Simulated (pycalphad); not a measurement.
All values are pycalphad results on the COST 507 light-alloy database (1999) (1 atm), not direct measurements. These are 1990s assessments: newer ones move some temperatures and phases. Amounts are mole fractions of atoms.

Give the equilibrium state of Zn-18.4Sn (at.%) at 540 K.


```
T = 540.00 K, P = 101325 Pa, N = 1 mol of atoms
G = -25822 J/mol, H = 8963 J/mol, S = 64.42 J/(mol K)  (SER reference)
chemical potentials (J/mol): Zn -24539, Sn -31508
phase             fraction      x(Zn)      x(Sn)
HCP_ZN              0.7467     0.9989     0.0011
LIQUID              0.2533     0.2769     0.7231
```

Give the equilibrium state of Zn-18.4Sn (at.%) at 380 K.


```
T = 380.00 K, P = 101325 Pa, N = 1 mol of atoms
G = -16757 J/mol, H = 2143 J/mol, S = 49.74 J/(mol K)  (SER reference)
chemical potentials (J/mol): Zn -16084, Sn -19742
phase             fraction      x(Zn)      x(Sn)
HCP_ZN              0.8154     1.0000   4.77e-05
BCT_A5              0.1846     0.0032     0.9968
```

HCP_ZN is hcp (Zn); BCT_A5 is bct (Sn).
